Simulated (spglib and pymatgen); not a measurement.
An unreduced description of a crystal follows.

```
CELL_PARAMETERS angstrom
      8.31525     4.18059    13.32936
      0.68572     9.27031     0.00000
     -8.15218     0.00000     0.00000
ATOMIC_POSITIONS crystal
  Se 0.86460 0.40525 0.63429
  Se 0.30770 0.71745 0.35049
  Se 0.61160 0.53565 0.22799
  Se 0.53370 0.26465 0.42219
  Se 0.37400 0.91565 0.07559
  Se 0.14070 0.78365 0.69899
  Se 0.24550 0.30165 0.00229
  Se 0.84490 0.66765 0.60459
  Se 0.45190 0.18665 0.88139
  Se 0.24390 0.56945 0.45729
  Se 0.74010 0.14965 0.30129
  Se 0.74250 0.35825 0.86929
  Se 0.74170 0.88185 0.84629
  Se 0.24310 0.09305 0.43429
  Se 0.12100 0.04605 0.66929
  Se 0.95740 0.51595 0.13309
  Se 0.60360 0.62825 0.49959
  Se 0.15990 0.36735 0.66759
  Se 0.38200 0.82305 0.80399
  Se 0.02820 0.93535 0.17049
  Se 0.82570 0.08395 0.63599
  Se 0.67790 0.73385 0.95309
  Ta 0.18940 0.85875 0.47239
  Ta 0.79620 0.59255 0.83119
  Ta 0.30370 0.11615 0.79939
  Ta 0.68190 0.33515 0.50419
  Tl 0.60310 0.95095 0.26719
  Tl 0.51060 0.46465 0.72299
  Tl 0.91830 0.24975 0.28909
  Tl 0.47500 0.98665 0.58059
  Tl 0.07520 0.63965 0.99709
  Tl 0.38250 0.50035 0.03639
  Tl 0.06730 0.20155 0.01449
  Tl 0.91040 0.81165 0.30649
```

**Question.** Find the space group, the conventional cell and the occupied Wyckoff positions.

**Answer.** Triclinic, point group -1, Pearson symbol aP34; the primitive cell holds 34 atoms. Sites, in one of the equivalent choices of origin:

Space group P-1 (No. 2); a = 8.1522 Å, b = 9.2956 Å, c = 13.9705 Å, α = 72.59°, β = 89.33°, γ = 85.77°

| atom | site | symmetry | x | y | z |
|---|---|---|---|---|---|
| Ta | 2i | 1 | 0.3367 | 0.1095 | 0.1891 |
| Ta | 2i | 1 | 0.1240 | 0.3669 | 0.3034 |
| Tl | 2i | 1 | 0.9466 | 0.2390 | 0.0178 |
| Tl | 2i | 1 | 0.7882 | 0.0241 | 0.4255 |
| Tl | 2i | 1 | 0.4949 | 0.7253 | 0.1103 |
| Tl | 2i | 1 | 0.2371 | 0.4140 | 0.5824 |
| Se | 2i | 1 | 0.2705 | 0.0390 | 0.0409 |
| Se | 2i | 1 | 0.5426 | 0.3100 | 0.1188 |
| Se | 2i | 1 | 0.2630 | 0.4026 | 0.1108 |
| Se | 2i | 1 | 0.0322 | 0.1326 | 0.2497 |
| Se | 2i | 1 | 0.4022 | 0.0760 | 0.7527 |
| Se | 2i | 1 | 0.6513 | 0.1417 | 0.6671 |
| Se | 2i | 1 | 0.3993 | 0.4420 | 0.3521 |
| Se | 2i | 1 | 0.1162 | 0.4918 | 0.8149 |
| Se | 2i | 1 | 0.0544 | 0.6562 | 0.2489 |
| Se | 2i | 1 | 0.3893 | 0.1796 | 0.3718 |
| Se | 2i | 1 | 0.0167 | 0.7097 | 0.5354 |

Structure: Materials Project mp-542140, relaxed with DFT. Analysis: spglib and pymatgen, 0.01 Å.
